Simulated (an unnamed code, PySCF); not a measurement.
Gas-phase reaction in SMILES: CCCC[C-]=O -> C[CH-]C(=O)CC
Structures are relaxed separately at B3LYP-D3(BJ)/def2-TZVP in the unnamed code, one conformer each, not searched for the lowest.

Wanted: isomerisation energy (enthalpy at 298 K, with B3LYP-D3(BJ) rigid-rotor harmonic-oscillator terms from PySCF), in kJ/mol. Cores are frozen in the correlated levels unless marked. No spin-orbit coupling. Non-relativistic unless marked X2C. Anions need diffuse functions: aug- sets have them; def2-D sets add few; the other sets have none. CBS marks a two-point X^-3 extrapolation of the correlation energy; Hartree-Fock from the larger set. [CCSD(T)-MP2]/basis is that difference in the basis named.

```csv
level,program,isomerisation energy (kJ/mol)
SVWN5/def2-TZVPD,unnamed code,-169.4
PBE/def2-TZVPD,unnamed code,(withheld)
r2SCAN0-D4/def2-TZVPD,unnamed code + dftd4,(withheld)
HSE06-D3(BJ)/def2-TZVPD,unnamed code + dftd3,-154.5
LC-wPBE-D3(BJ)/def2-TZVPD,unnamed code + dftd3,-150.9
B2GP-PLYP/def2-TZVPD,unnamed code,-149.3
PBE-QIDH/def2-TZVPD,unnamed code,(withheld)
RPA@PBE/cc-pVQZ,unnamed code,(withheld)
SCS-MP2/cc-pVDZ,unnamed code,-155.2
SCS-MP2/aug-cc-pVTZ,unnamed code,-142.8
CCSD/cc-pVQZ,unnamed code,-146.2
X2C-CCSD(T)/cc-pVTZ-DK,unnamed code,-150.2
"RI-MP2/CBS(aug-cc-pVTZ,aug-cc-pVQZ)+[CCSD(T)-MP2]/aug-cc-pVTZ",unnamed code,-139.4
```

Some entries are withheld; supply them.


- PBE/def2-TZVPD, isomerisation energy (kJ/mol): -150.1
- r2SCAN0-D4/def2-TZVPD, isomerisation energy (kJ/mol): -157.8
- PBE-QIDH/def2-TZVPD, isomerisation energy (kJ/mol): -155.8
- RPA@PBE/cc-pVQZ, isomerisation energy (kJ/mol): -140.5
